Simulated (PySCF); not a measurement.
Gas-phase reaction: 2 SiH₂Cl + 2 SiH₂ = 2 SiHCl + Si₂H₆

Method: PySCF energies plus ideal-gas RRHO corrections (1 bar). † marks an energy on the PBE0/def2-TZVP geometry and frequencies; other levels use their own. CCSD(T) freezes the core. 6-31G* has spherical d functions here. Open shells (unrestricted): SiH₂Cl (multiplicity 2); the rest are closed-shell singlets. B3LYP is the form with VWN-RPA correlation. SiH₂Cl, SiHCl: computed as isolated molecules; such fragments, hydroxides, amides, oligomers or adducts are transient or little studied in the gas. CCSD(T) isn't extrapolated to the basis-set limit; its ΔH°(298 K) is -380.1 kJ in def2-SVP and -392.7 kJ in def2-TZVPP. The harmonic model lacks anharmonicity and excited electronic states, which grow with temperature; levels with a mode under 35 cm⁻¹ are left out. Internal rotation in Si₂H₆ is treated as a harmonic vibration of one conformer, which makes the entropy rough.

| level | ΔE electronic, kJ | ΔH°(298 K), kJ | ΔS°(298 K), J/K | ΔG°(1200 K), kJ |
|---|---|---|---|---|
| B3LYP/6-31G* | -402 | -387 | -163 | -196 |
| CCSD(T)/def2-SVP† | -395 | -380 | -163 | -190 |
| CCSD(T)/def2-TZVPP† | -408 | -393 | -163 | -202 |
| HF/6-31G* | -316 | -301 | -164 | -107 |
| HF/def2-TZVP† | -312 | -298 | -163 | -107 |
| PBE0/def2-TZVP | -407 | -392 | -163 | -202 |
| LDA/def2-TZVP† | -459 | -444 | -163 | -254 |
| ωB97M-V/def2-TZVP† | -424 | -409 | -163 | -219 |
ΔH° is lowest at LDA/def2-TZVP† and highest at HF/def2-TZVP†. No reference value is set beside these.
